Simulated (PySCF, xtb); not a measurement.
C₂H₆BBr. Atoms are numbered in the order given.

```xyz
10

B     -0.4315    -0.6158    -0.2060
H     -1.0121    -1.5905     0.2065
Br     0.2591     0.5560     1.1383
C     -0.2981    -0.2690    -1.7173
C     -0.3867    -1.4457    -2.6847
H      0.5894     0.3573    -1.9068
H     -1.1557     0.4196    -1.8844
H     -1.2979    -2.0396    -2.5144
H      0.4708    -2.1260    -2.5662
H     -0.3974    -1.1128    -3.7336
```

The structure is a stationary point at PBE0-D3(BJ)/def2-SVP. The values are those of a single conformer.

The numbers are results of IEF-PCM-ωB97X/def2-SVP run with PySCF, not measurements.

The values are the electrostatic part of the solvation free energy, E(continuum) − E(gas) at the gas-phase geometry, in a cavity of scaled van der Waals radii (PySCF's table); cavitation and dispersion terms are not included. In vacuum the orbital gap is 11.19 eV. The dipole moment in vacuum is 1.42 D.

Computed values in water (ε = 78.36), n-hexane (ε = 1.88), dichloromethane (ε = 8.93):
| solvent | ε | ΔG(elec) (kcal/mol) | dipole (D) | gap (eV) |
|---|---|---|---|---|
| water | 78.36 | -1.3 | 1.79 | 11.37 |
| n-hexane | 1.88 | -0.5 | 1.56 | 11.26 |
| dichloromethane | 8.93 | -1.1 | 1.74 | 11.34 |

For comparison, GFN2-xTB/ALPB(water) (xtb, at the GFN2-xTB geometry, all terms of that model) gives -1.2 kcal/mol.
